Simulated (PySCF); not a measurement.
Gas-phase reaction: GaCl3 + HCl → GaHCl2 + 2 Cl

Energies from PySCF, thermal terms from the rigid-rotor harmonic-oscillator model, ideal gas at 1 bar. † marks an energy on the PBE0/def2-TZVP geometry and frequencies; other levels use their own. MP2 and CCSD(T) freeze the core. 6-31G* has spherical d functions here. Open shells (unrestricted): Cl (multiplicity 2); the rest are closed-shell singlets. Spin-orbit splitting is ignored; it lowers the true energy and changes the entropy of Cl. B3LYP is the form with VWN-RPA correlation. Ga: all electrons, no relativistic terms. GaHCl2: computed as isolated molecules; such fragments, hydroxides, amides, oligomers or adducts are transient or little studied in the gas. MP2 isn't extrapolated to the basis-set limit. CCSD(T) isn't extrapolated to the basis-set limit.

| level | ΔH°(298 K), kJ |
|---|---|
| B3LYP/6-31G* | [?] |
| B3LYP/def2-TZVP† | 487 |
| CCSD(T)/def2-SVP† | [?] |
| HF/6-31G* | 332 |
| HF/def2-TZVP† | [?] |
| M06-2X/def2-TZVP† | 525 |
| MP2/def2-TZVPP† | [?] |
| r2SCAN/def2-TZVP† | 519 |

Task: Fill in the missing entries.

Result: 
- B3LYP/6-31G*, ΔH°(298 K), kJ: 463
- CCSD(T)/def2-SVP†, ΔH°(298 K), kJ: 474
- HF/def2-TZVP†, ΔH°(298 K), kJ: 368
- MP2/def2-TZVPP†, ΔH°(298 K), kJ: 535
